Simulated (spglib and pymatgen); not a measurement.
Simulated powder pattern, Fe Kα, λ = 1.93735 Å (kinematic, ideal powder, no thermal factors, no anomalous dispersion; the 14 strongest lines at most, above 1 %, up to 2θ = 90°):

```csv
2θ (°),I/Imax (%)
26.89,34
44.63,83
52.87,100
55.42,8.9
64.95,3.3
71.62,9.2
82.24,33
88.45,34
```

**Question.** To which candidate does the pattern belong?
(A) HfTaFe4, P-3m1 (No. 164), a = b = 4.8653 Å, c = 7.9460 Å, α = β = 90.00°, γ = 120.00°
(B) HfTaV4, F-43m (No. 216), a = b = c = 7.2163 Å, α = β = γ = 90.00°
(C) Hf3TaFe8, P3m1 (No. 156), a = b = 4.9435 Å, c = 8.0626 Å, α = β = 90.00°, γ = 120.00°
(D) Ta9VO25, I-4 (No. 82), a = b = 15.7543 Å, c = 3.8334 Å, α = β = γ = 90.00°

**Answer.** B, HfTaV4, F-43m (No. 216), a = b = c = 7.2163 Å, α = β = γ = 90.00°

Other candidates: HfTaFe4, DFT-relaxed, Materials Project mp-1224427; Hf3TaFe8, DFT-relaxed, Materials Project mp-1224446; Ta9VO25, DFT-relaxed, Materials Project mp-17857.

Structure: Materials Project mp-1224275, relaxed with DFT. By spglib and pymatgen, symprec 0.01 Å.
